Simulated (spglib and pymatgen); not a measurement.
TbGeRu in Pnma

Space group Pnma (No. 62); a = 7.062 Å, b = 4.448 Å, c = 7.137 Å, α = 90.00°, β = 90.00°, γ = 90.00°

```csv
atom,site,symmetry,x,y,z
Tb,4c,.m.,0.0192,0.2500,0.1911
Ge,4c,.m.,0.2000,0.2500,0.6066
Ru,4c,.m.,0.1528,0.7500,0.4351
```

List all atoms of the conventional cell.

12 atoms, in fractional coordinates:

```
atom       x       y       z
----  ------  ------  ------
Tb    0.0192  0.2500  0.1911
Tb    0.4808  0.7500  0.6911
Tb    0.5192  0.2500  0.3089
Tb    0.9808  0.7500  0.8089
Ge    0.2000  0.2500  0.6066
Ge    0.3000  0.7500  0.1066
Ge    0.7000  0.2500  0.8934
Ge    0.8000  0.7500  0.3934
Ru    0.1528  0.7500  0.4351
Ru    0.3472  0.2500  0.9351
Ru    0.6528  0.7500  0.0649
Ru    0.8472  0.2500  0.5649
```

Coordinates from mp-21310 of the Materials Project (computed, not measured). Worked out with spglib and pymatgen to 0.01 Å.
